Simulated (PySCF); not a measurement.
Ge2H5, SMILES [GeH2][GeH3] (connectivity only; charge and spin as stated), charge +1, multiplicity 1.

Coordinates come from a B3LYP-D3(BJ)/def2-TZVP optimisation. The multiplicity is an assumed one; other spin states were not compared. The isomer is the one that the SMILES or the coordinates give; other isomers of the formula were not compared.

Two levels are set side by side: TDA-PBE/def2-SVPD (PySCF) and TDA-PBE0/def2-SVPD (PySCF). Vertical, same geometry. The lowest singlet is HOMO→LUMO 98 % with PBE and HOMO→LUMO 98 % with the other functional; states are paired by order. Differences are taken from unrounded values.

```tsv
quantity	TDA-PBE0
lowest singlet excitation (eV)	3.69
lowest triplet excitation (TDA) (eV)	2.90
first bright state (f over 0.05) (eV)	7.89
its oscillator strength	0.37
```

Problem. What does TDA-PBE give, and how far is it from TDA-PBE0? (An estimate is asked for; the answer gives what the named calculation found.)

Solution. 
```json
[
 {"quantity": "lowest singlet excitation (eV)", "TDA-PBE": "3.48", "TDA-PBE minus TDA-PBE0": "-0.21"},
 {"quantity": "lowest triplet excitation (TDA) (eV)", "TDA-PBE": "2.76", "TDA-PBE minus TDA-PBE0": "-0.15"},
 {"quantity": "first bright state (f over 0.05) (eV)", "TDA-PBE": "7.53", "TDA-PBE minus TDA-PBE0": "-0.36"},
 {"quantity": "its oscillator strength", "TDA-PBE": "0.50", "TDA-PBE minus TDA-PBE0": "0.12"}
]
```

A lower first singlet is the usual sign of a functional without exact exchange. Differences between two approximate levels are no errors against the true value.

Rough cost on one machine, each run with all the roots and properties that it gave: TDA-PBE0 against TDA-PBE about 2 times.
